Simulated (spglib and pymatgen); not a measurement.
A powder of Ba$_{5}$Sm$_{8}$Mn$_{4}$O$_{21}$ is tetragonal.

Simulated powder pattern, Fe Kα, λ = 1.93735 Å (kinematic, ideal powder, no thermal factors, no anomalous dispersion; the 18 strongest lines at most, above 1 %, up to 2θ = 90°):

```json
[
 {"2θ (°)": "33.50", "I/Imax (%)": "9.0"},
 {"2θ (°)": "34.31", "I/Imax (%)": "45"},
 {"2θ (°)": "35.37", "I/Imax (%)": "15"},
 {"2θ (°)": "37.90", "I/Imax (%)": "100"},
 {"2θ (°)": "38.40", "I/Imax (%)": "39"},
 {"2θ (°)": "44.34", "I/Imax (%)": "29"},
 {"2θ (°)": "46.67", "I/Imax (%)": "15"},
 {"2θ (°)": "51.86", "I/Imax (%)": "10"},
 {"2θ (°)": "53.19", "I/Imax (%)": "17"},
 {"2θ (°)": "57.06", "I/Imax (%)": "17"},
 {"2θ (°)": "57.41", "I/Imax (%)": "9.8"},
 {"2θ (°)": "58.66", "I/Imax (%)": "10"},
 {"2θ (°)": "61.97", "I/Imax (%)": "11"},
 {"2θ (°)": "69.11", "I/Imax (%)": "19"},
 {"2θ (°)": "69.75", "I/Imax (%)": "7.9"},
 {"2θ (°)": "71.20", "I/Imax (%)": "12"},
 {"2θ (°)": "74.20", "I/Imax (%)": "8.0"},
 {"2θ (°)": "80.70", "I/Imax (%)": "7.6"}
]
```

Problem. Index the lines and give the lattice centring and cell parameters.

Solution. Centring I, a = b = 14.261 Å, c = 5.891 Å, α = β = γ = 90.00°. Lines: 33.50° (330), 34.31° (321)+(231), 35.37° (420)+(240), 37.90° (141)+(411), 38.40° (002), 44.34° (341)+(501), 46.67° (530)+(350), 51.86° (332), 53.19° (422)+(242), 57.06° (512)+(152), 57.41° (170)+(710), 58.66° (460)+(640), 61.97° (532)+(352), 69.11° (143)+(413), 69.75° (471)+(181), 71.20° (172)+(712), 74.20° (831)+(381), 80.70° (291)+(671). The structure behind the pattern has space group I4/m (No. 87); the lines alone need not fix it.

Structure: Materials Project mp-19471, relaxed with DFT. Analysis: spglib and pymatgen, 0.01 Å.
